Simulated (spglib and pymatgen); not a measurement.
CsPH₂O₄ in P2₁/c

```cif
data_H8Cs4O16P4
_chemical_formula_sum 'Cs4 H8 P4 O16'
_space_group_name_H-M_alt 'P21/c'
_space_group_IT_number 14
_space_group_name_Hall '-P 2ybc'
_cell_length_a 4.87504
_cell_length_b 6.26147
_cell_length_c 15.70582
_cell_angle_alpha 90.000
_cell_angle_beta 106.619
_cell_angle_gamma 90.000
loop_
_space_group_symop_operation_xyz
  'x, y, z'
  '-x, -y, -z'
  '-x, y+1/2, -z+1/2'
  'x, -y+1/2, z+1/2'
loop_
_atom_site_label
_atom_site_type_symbol
_atom_site_symmetry_multiplicity
_atom_site_Wyckoff_symbol
_atom_site_fract_x
_atom_site_fract_y
_atom_site_fract_z
_atom_site_occupancy
Cs1 Cs 4 e 0.23940 0.24770 0.38240 1
H1 H 4 e 0.81880 0.24390 0.07270 1
H2 H 4 e 0.46270 0.48500 0.23750 1
P1 P 4 e 0.29130 0.23770 0.13100 1
O1 O 4 e 0.52660 0.24370 0.08700 1
O2 O 4 e 0.00190 0.24730 0.05470 1
O3 O 4 e 0.29320 0.04500 0.18920 1
O4 O 4 e 0.28550 0.44910 0.18470 1
```

Question: Describe the stacking of atomic layers parallel to (100) and the surface mesh of an ideal cut.

Answer: Surface mesh 6.261 Å × 15.706 Å, angle 90.0°, area 98.34 Å². The stacking repeats (up to a lateral shift) every 4.671 Å. Layers (atoms within 0.1 Å grouped), per mesh:

```
layer  height (Å)  atoms  gap to next (Å)
-----  ----------  -----  ---------------
1            0.00     H2             0.27
2            0.27    Cs2             0.24
3            0.51  O4 P2             0.83
4            1.34  H2 O2             0.30
5            1.64  O2 H2             0.83
6            2.47  O4 P2             0.24
7            2.71    Cs2             0.27
8            2.98     H2             0.85
9            3.82     O4             0.85
```

Structure: Materials Project mp-1197651, relaxed with DFT. Analysis: spglib and pymatgen, 0.01 Å.
